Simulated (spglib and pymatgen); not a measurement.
Simulated powder pattern, Cu Kα1, λ = 1.54056 Å (kinematic, ideal powder, no thermal factors, no anomalous dispersion; the 14 strongest lines at most, above 1 %, up to 2θ = 90°):

```json
[
 {"2θ (°)": "23.36", "I/Imax (%)": "27"},
 {"2θ (°)": "34.17", "I/Imax (%)": "33"},
 {"2θ (°)": "35.03", "I/Imax (%)": "19"},
 {"2θ (°)": "35.58", "I/Imax (%)": "100"},
 {"2θ (°)": "44.17", "I/Imax (%)": "37"},
 {"2θ (°)": "49.74", "I/Imax (%)": "10"},
 {"2θ (°)": "50.56", "I/Imax (%)": "7.4"},
 {"2θ (°)": "57.00", "I/Imax (%)": "15"},
 {"2θ (°)": "57.58", "I/Imax (%)": "17"},
 {"2θ (°)": "63.19", "I/Imax (%)": "19"},
 {"2θ (°)": "64.24", "I/Imax (%)": "12"},
 {"2θ (°)": "68.68", "I/Imax (%)": "7.6"},
 {"2θ (°)": "75.32", "I/Imax (%)": "7.8"},
 {"2θ (°)": "75.65", "I/Imax (%)": "21"}
]
```

### Question
To which candidate does the pattern belong?
A. Eu(SiPt)2, I4/mmm (No. 139), a = b = 4.2396 Å, c = 9.9676 Å, α = β = γ = 90.00°
B. Eu(SiRh)2, I4/mmm (No. 139), a = b = 4.0975 Å, c = 10.2374 Å, α = β = γ = 90.00°
C. NdSi3Rh, I4mm (No. 107), a = b = 4.2279 Å, c = 9.8094 Å, α = β = γ = 90.00°
D. LaSi3Rh, I4mm (No. 107), a = b = 4.2697 Å, c = 9.8693 Å, α = β = γ = 90.00°

### Answer
B, Eu(SiRh)2, I4/mmm (No. 139), a = b = 4.0975 Å, c = 10.2374 Å, α = β = γ = 90.00°

Other candidates: Eu(SiPt)2, DFT-relaxed, Materials Project mp-1076931; LaSi3Rh, DFT-relaxed, Materials Project mp-1070124; NdSi3Rh, DFT-relaxed, Materials Project mp-1070321.

The structure is the DFT-relaxed one (GGA, GGA+U or r2SCAN) of Materials Project entry mp-21383. By spglib and pymatgen, symprec 0.01 Å.
